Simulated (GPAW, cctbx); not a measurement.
# By hand: from a DFT structure factor to an extinction distance in HgPt3

HgPt3, Pm-3m (no. 221), a = 4.0642 Å, b = 4.0642 Å, c = 4.0642 Å, α = 90.00°, β = 90.00°, γ = 90.00°.

| atom | mult. | x | y | z |
| --- | --- | --- | --- | --- |
| Hg1 | 1 | 0 | 0 | 0 |
| Pt1 | 3 | 0 | 1/2 | 1/2 |

The structure was built from the Cu3Au structure type, with a starting volume within about 10 % of a database entry's, and then relaxed; it need not be the stable form.

A DFT run (GPAW, PBE, 450 eV, 6×6×6 k-points, Fermi–Dirac width 0.1 eV) gives the static X-ray structure factor of 111 as 262.015 e for the conventional cell; superposed free atoms give 262.520 e. **Problem.** Find the Fourier component V of the crystal potential and the two-beam extinction distance at 120 kV in both cases.

**1. Geometry**

The cell volume is Ω = 67.13 Å³ and d(111) = 2.3465 Å, so g = 1/d = 0.4262 Å⁻¹.

**2. The nuclei**

Electrons feel nuclei as well as electrons, so the nuclear charges are summed with the same phases.

Phase sums Σ exp(2πi h·x), turned so that the total is real and positive: Hg +1.000, Pt +3.000. Then F_Z = 80 × (+1.000) + 78 × (+3.000) = 314.00 e. The electron term has the same sign for this reflection.

**3. Mott–Bethe**

Poisson's equation, term by term, gives V = (e/4πε₀)(F_Z − F)/(πΩg²), with e/4πε₀ = 14.3996 V Å.

The prefactor is 14.3996 × 2.3465²/(π × 67.13) = 0.37593 V per electron. Free atoms: (314.00 − 262.520) × 0.37593 = 19.353 V. Crystal: (314.00 − 262.015) × 0.37593 = 19.543 V. F changes by -0.19 % and V by +1.0 %: the same 0.50 e is measured against F_Z − F = 51.5 e in place of F = 262.5 e.

**4. Extinction distance**

In the two-beam case ξ = 1/(λU) with U = 2γm₀eV/h², that is ξ = 150.41 V Å²/(γλV).

At 120 kV, λ = 0.03349 Å and γ = 1.2348. Free atoms: ξ = 188 Å. Crystal: ξ = 186 Å. The thickness fringes go as sin²(πt/ξ), so the two patterns slip by a quarter of a period when t|1/ξ₁ − 1/ξ₀| = 1/4, at t ≈ 479 nm. Thermal motion, absorption and many-beam coupling, left out here, change a real pattern.

**5. Answer**

V(111) is 19.54 V against 19.35 V, and ξ is 186 against 188 Å. Limits: static atoms, two beams.

Measured cost of the runs behind these results (HgPt3), on shared hosts:

| program | run | level | atoms | k-mesh | cutoff | hardware | wall time |
| --- | --- | --- | --- | --- | --- | --- | --- |
| GPAW | relaxation | PBE | 4 | 5×5×5 | 570 eV | 4 MPI ranks of Arm Neoverse N1 | 34 s |
| GPAW | SCF and density | PBE | 4 | 6×6×6 | 450 eV | 4 MPI ranks of Arm Neoverse N1 | 17 s |
| cctbx | structure factors | – | – | – | – | 1 thread of Arm Neoverse N1 | 0.39 s |

Each time is that of one step. Some steps read the files of earlier runs, which need not all be listed here.
